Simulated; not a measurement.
**Debugging a many-body input for SnO2 (Cassiterite)**

Aim: the G0W0 gap of SnO2 (Cassiterite). The first input has a fault.

Program: an electronic-structure code. Level of theory: G0W0 on PBE, plane waves, PAW. Results are calculated unless marked as measured.

**1. Set-up**

Symmetry: P4_2/mnm, No. 136, tetragonal system. The conventional cell has a = 4.738 Å, b = 4.738 Å, c = 3.187 Å, α = 90.00°, β = 90.00°, γ = 90.00°. Nearest to Sn lie 6 O at 2.05 to 2.06 Å. Nearest to O lie 3 Sn at 2.05 to 2.06 Å. Farther neighbours and most contacts between anions are not listed.

The cell and positions come from the Crystallography Open Database and are kept as given unless a step says otherwise. The default PAW set here is soft_2. Its files were made with PBE.

**2. First try**

input.yaml

```yaml
crystal:
  lattice:
    - [4.738, 0.0, 0.0]
    - [0.0, 4.738, 0.0]
    - [0.0, 0.0, 3.1865]
  atoms:
    - { symbol: Sn, position: [0.0, 0.0, 0.0] }
    - { symbol: Sn, position: [0.5, 0.5, 0.5] }
    - { symbol: O, position: [0.3071, 0.3071, 0.0] }
    - { symbol: O, position: [0.1929, 0.8071, 0.5] }
    - { symbol: O, position: [0.6929, 0.6929, 0.0] }
    - { symbol: O, position: [0.8071, 0.1929, 0.5] }
kpoints:
  mp_grid: { grid: [2, 2, 4] }
hamiltonian:
  xc: pbe
scf:
  occupations: { method: fixed }
gw:
  n_empty_bands: 75
  ecut_chi: 60
  qp_bands: [v2, c2]
  qp_kpoints: band_edges
  screening: { model: contour_deformation }
  nbands: 200
```

Launch:

```sh
$ dft run input.yaml --threads 3 --pin off --max-ram 64512MiB --backend cuda --events-out ev --progress --plain --runs-dir out --devices 1 --max-vram 24GiB  # rebuilt from the run's record
```

Numbers of over 12 decimals in the logs are rounded to 6 here.

The log of the run:

```text
Error: YAML parse error: error: line 25 column 3: unknown field `nbands`, expected one of n_empty_bands, n_guard_bands, ecut_chi, ecutfock_ratio, q_mesh, qp_bands, qp_kpoints, plasmon_pole_fit_frequency, screening, pair_densities, static_remainder, bse
  --> <input>:25:3
   |
23 |   qp_kpoints: band_edges
24 |   screening: { model: contour_deformation }
25 |   nbands: 200
   |   ^ unknown field `nbands`, expected one of n_empty_bands, n_guard_bands, ecut_chi, ecutfock_ratio, q_mesh, qp_bands, qp_kpoints, plasmon_pole_fit_frequency, screening, pair_densities, static_remainder, bse
```

Run time: 0.02 s. Hardware: 3 threads of AMD EPYC 7R13 (Zen 3), shared host; peak memory 0.06 GiB.

**What went wrong?**

The run ended with an error.

The program's message: “Error: YAML parse error: error: line 25 column 3: unknown field `nbands`, expected one of n_empty_bands, n_guard_bands, ecut_chi, ecutfock_ratio, q_mesh, qp_bands, qp_kpoints, plasmon_pole_fit_frequen …”

The fault: a keyword of another program. The key belongs to another code's input; here the screening cutoff is gw.ecut_chi and the count of bands gw.n_empty_bands.

**3. A better input**

Now the one-shot GW correction: screening in the RPA, then the self-energy of the levels asked for.

Edit input.yaml of step 2 so:

```diff
@@ -13,3 +13,3 @@
 kpoints:
-  mp_grid: { grid: [2, 2, 4] }
+  mp_grid: { grid: [4, 4, 4] }
 hamiltonian:
@@ -19,4 +19,4 @@
 gw:
-  n_empty_bands: 75
-  ecut_chi: 60
+  n_empty_bands: 162
+  ecut_chi: 100.0
   qp_bands: [v2, c2]
@@ -24,2 +24 @@
   screening: { model: contour_deformation }
-  nbands: 200
```

The log of the run:

```text
GPUs: using 1 of 1 available (devices: 1).
[...]
device memory: the entry about to start is reckoned to put 0.8 GiB on a device that reports 69.8 GiB free (of which the cap on the GPU budget leaves the run 24.0 GiB)
GPU FFT provider: cuFFT
GPU libraries: cuBLAS 13.8.1, cuFFT 12.4.0, cuSOLVER 12.3.2
Crystal: 6 atoms, lattice volume = 71.533 Å³
Basis set: ecut = 420 eV, 1411 PW (Γ)
Bands: 32, of which v1, the nominal top of the filled ones, is band 26 counted from 1 (25 counted from 0)
Symmetry: 16 space group operations
[...]
k-points: 18 of 64
[...]
GPU buffer pool allocated for 24576 grid points (all kernels)
GPU transforms: local potential and band sums: pruned to the plane-wave sphere, on 32×32×24
[...]
SCF iter   1: F=—  HF=-14317.827550 eV  |F-HF|=—  |Δ(HF+E_count)|=         —  Δρ=1.06e-3  dr2=2.11e-4  ethr=1.77e-3  ⟨swp⟩=4.0  Hψ=2235  notcnv=0  defer=72
[...]
0    25      8.7549   -26.4238     5.0395   -20.7674  0.7523     8.1309     8.1380  root
     0    26      9.5289   -27.1775     5.3781   -21.1422  0.7527     8.8637     8.8716  root
     0    27     10.8096   -14.4338    -3.3378   -18.5808  0.8249    11.6257    11.6188  root
     0    28     15.6959   -12.1122    -4.5540   -17.8356  0.8029    16.8950    16.8653  root
     2    25      8.2711   -26.2875     5.5340   -19.9253  0.7437     7.4268     7.4430  root
     2    26      8.2711   -26.2875     5.5340   -19.9253  0.7437     7.4268     7.4430  root
     2    27     15.7701   -14.7508    -4.5087   -20.7659  0.7878    17.3187    17.2765  root
     2    28     15.7701   -14.7508    -4.5087   -20.7659  0.7878    17.3187    17.2765  root
[...]
17    25      8.6943   -26.6246     5.5471   -20.3046  0.7461     7.9088     7.9215  root
    17    26      8.6943   -26.6246     5.5471   -20.3046  0.7461     7.9088     7.9215  root
    17    27     14.4679   -13.3307    -4.1517   -18.6872  0.8118    15.7000    15.6728  root
    17    28     14.4679   -13.3307    -4.1517   -18.6872  0.8118    15.7000    15.6728  root
[key lines of the parts left out:]
SCF converged after 6 iterations
Free energy (F): -14317.829556 eV
Fermi energy:    9.528859 eV
```

Wall time 5.8 s (1 × NVIDIA H100 80GB HBM3 (shared by 3 runs) with 3 threads); peak memory 1.3 GiB.

In the SCF lines HF is the Harris–Foulkes energy and dr2 the Hartree energy of the density residual, in eV; the loop may stop once dr2 is under the threshold and the program's other checks hold. Hψ counts applications of the Hamiltonian.

This step gave:

| Item | Value |
| --- | --- |
| bands summed | 188 |
| RPA ε∞ on this mesh (eigenvalues) | 4.508, 4.508, 4.758 |
| plane waves in the screening matrix | 161 |
| q-points in the mesh | 64 |
| G0W0 gap on the mesh | 2.747 eV |
| k of the valence top | 0, 0, 0 |
| k of the conduction bottom | 0, 0, 0 |
| starting gap on the mesh | 1.281 eV |
| Z at the valence top | 0.7527 |
| Z at the conduction bottom | 0.8249 |
| least direct G0W0 gap on the computed points | 2.747 eV |

The gap on the mesh goes from 1.28 eV to 2.75 eV, a correction of +1.47 eV. Between the two edge states, bare exchange in place of the xc potential would open the gap by 10.18 eV, and correlation takes back 8.72 eV.

**4. Summary of results**

```
first try  : refused after 0.02 s
better run : G0W0 gap on the mesh 2.75 eV (4×4×4 mesh, 162 empty bands, screening to 100 eV)
```

The second run differs in: mesh, empty bands, screening cutoff (eV) and nbands. Bands and cutoff are finite, so the gap is not at the basis limit. The miss can reach some tenths of an eV and take either sign; the mesh is an error of its own. The 4×4×4 mesh is coarse for this cell (its supercell is 13 Å along the shortest edge). The RPA ε∞ on it, from the PBE start, is 4.51 and 4.76; such meshes misread the long-range screening, most where the gap is narrow. The many-body steps are scalar-relativistic: spin-orbit coupling is not in them.

[Paths, hosts, dates, memory and timing lines, banners, echoed tables and standing remarks are left out of the program output.]

[Logs are printed without paths, hosts, clocks, repeated set-up lines and the standing remarks that a program may print on its own settings, such as how far it seeks lower states.]

[Runs of the session that timed out or met a known fault of the program may be left out.]

[Cells called generated may have been cut or substituted from an entry of the Crystallography Open Database or the Materials Project.]

[Hosts, paths, dates, database ids (printed as entryN), source tags and the programs' standing remarks are cut or masked in the printed files.]
